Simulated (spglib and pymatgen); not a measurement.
**Cs₂CeO₃ in Cmc2₁**

Space group Cmc2₁ (No. 36); a = 11.548 Å, b = 7.719 Å, c = 6.484 Å, α = 90.00°, β = 90.00°, γ = 90.00°

```json
[
 {"atom": "Cs", "site": "8b", "symmetry": "1", "x": "0.3345", "y": "0.1427", "z": "0.2577"},
 {"atom": "Ce", "site": "4a", "symmetry": "m..", "x": "0.0000", "y": "0.0925", "z": "0.2368"},
 {"atom": "O", "site": "8b", "symmetry": "1", "x": "0.1208", "y": "0.0117", "z": "0.4940"},
 {"atom": "O", "site": "4a", "symmetry": "m..", "x": "0.0000", "y": "0.3533", "z": "0.1920"}
]
```

### Question
Do the factor-group analysis of the Γ-point phonons.

### Answer
Point group mm2, 12 atoms in the primitive cell, 36 modes. Γ = 10A1 + 8A2 + 8B1 + 10B2. Acoustic: A1 + B1 + B2. IR active: 9A1 + 7B1 + 9B2. Raman active: 9A1 + 8A2 + 7B1 + 9B2. Silent: none. (Labels as in phonopy's character tables, standard setting.)

The structure is the DFT-relaxed one (GGA, GGA+U or r2SCAN) of Materials Project entry mp-768223. Worked out with spglib and pymatgen to 0.01 Å.
